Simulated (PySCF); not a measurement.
Bonds broken one at a time in the series SiH2(OH)-X. Gas-phase values, no solvent. One relaxed conformer stands for each flexible species; it need not be the lowest. Strings in code marks are SMILES.

A: radical fragment (`[Cl]`)
B: radical fragment (`[CH2]C`)
C: radical fragment (`[SiH3]`)
D: radical fragment (`O=[C][SiH2]O` (O–C–Si–O torsion 145°, C–Si–O–H torsion 45°))

Question: Order them by highest occupied spin orbital (lowest first) at the level PySCF 2.14.0 with PBE0-D4/def2-TZVP.

Answer: A (-9.54 eV), C (-6.40 eV), B (-5.92 eV), D (-5.39 eV)
